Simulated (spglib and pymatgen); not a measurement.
Space group P6/mmm (No. 191); a = b = 5.062 Å, c = 3.522 Å, α = β = 90.00°, γ = 120.00°

```json
[
 {"atom": "Pr", "site": "1a", "symmetry": "6/mmm", "x": "0.0000", "y": "0.0000", "z": "0.0000"},
 {"atom": "Cd", "site": "2d", "symmetry": "-6m2", "x": "0.3333", "y": "0.6667", "z": "0.5000"}
]
```

Q: List all atoms of the conventional cell.

A: 3 atoms, in fractional coordinates:

| atom | x | y | z |
|---|---|---|---|
| Pr | 0.0000 | 0.0000 | 0.0000 |
| Cd | 0.3333 | 0.6667 | 0.5000 |
| Cd | 0.6667 | 0.3333 | 0.5000 |

Structure: Materials Project mp-2324, relaxed with DFT. Worked out with spglib and pymatgen to 0.01 Å.
